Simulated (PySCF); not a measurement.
Gas-phase reaction: 2 SiH3F + SiF4 → 3 SiHF2 + 3 H

Computed with PySCF (xtb for GFN2) and rigid-rotor harmonic-oscillator thermochemistry at 1 bar. † marks an energy on the PBE0/def2-TZVP geometry and frequencies; other levels use their own. 6-31G* has spherical d functions here. Open shells (unrestricted): SiHF2 (multiplicity 2), H (multiplicity 2); the rest are closed-shell singlets. GFN2 has no spin-polarisation term. B3LYP is the form with VWN-RPA correlation. SiHF2: computed as isolated molecules; such fragments, hydroxides, amides, oligomers or adducts are transient or little studied in the gas. The harmonic model lacks anharmonicity and excited electronic states, which grow with temperature; levels with a mode under 35 cm⁻¹ are left out.

ΔH° and ΔS° at 298 K: B3LYP/def2-TZVP† 1177 kJ, 400 J/K; BLYP/def2-TZVP† 1137 kJ, 400 J/K; GFN2-xTB 1397 kJ, 392 J/K; HF/6-31G* 986 kJ, 400 J/K; M06-2X/def2-TZVP† 1182 kJ, 400 J/K.

Question: With the heat capacities included, give log10 K (1 bar) at 800, 1000, 1200, 1400, 2000 K from B3LYP/def2-TZVP†, BLYP/def2-TZVP†, GFN2-xTB, HF/6-31G*, M06-2X/def2-TZVP†.

Answer: 
```tsv
T (K)	B3LYP/def2-TZVP†	BLYP/def2-TZVP†	GFN2-xTB	HF/6-31G*	M06-2X/def2-TZVP†
800	-55.3	-52.7	-70.1	-42.8	-55.6
1000	-39.7	-37.7	-51.7	-29.7	-40.0
1200	-29.3	-27.6	-39.4	-20.9	-29.5
1400	-21.9	-20.4	-30.6	-14.7	-22.1
2000	-8.5	-7.5	-14.8	-3.4	-8.6
```
